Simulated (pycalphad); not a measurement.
Source of the numbers: pycalphad with the COST 507 light-alloy database (1999); pressure 1 atm. The database dates from 1999; later assessments differ in places, in temperatures and in the compounds included. Amounts are mole fractions of atoms.

Task: Compare equilibrium and Scheil-Gulliver solidification of Al-22.56Sn-0.6373Zn (wt.%).

Result: Both start at the liquidus, 627 °C. In full equilibrium the last liquid goes at 227 °C (range 400 K), and at 187 °C the alloy holds FCC_A1 + BCT_A5. With no diffusion in the solid (Scheil-Gulliver, steps of 2 K) the liquid lasts to an invariant point at 197 °C (range 430 K), where the last 0.01 of it freezes; the solid then holds FCC_A1 0.94, BCT_A5 0.06, HCP_ZN under 0.01.

| last step ahead of the change, T (°C) | liquid left there | liquid composition there (wt.%) | solids forming below it |
|---|---|---|---|
| 627 | 1.00 | 22.6 Sn, 0.64 Zn | FCC_A1 |
| 223 | 0.06 | 98.3 Sn, 1.3 Zn | BCT_A5 + FCC_A1 |
| 197 | 0.01 | 91.8 Sn, 7.9 Zn | BCT_A5 + FCC_A1 + HCP_ZN |
Solids once formed stay as they are in this model, so peritectic reactions do not proceed; the changes are located to one step.

FCC_A1 is fcc; HCP_ZN is hcp (Zn); BCT_A5 is bct (Sn).
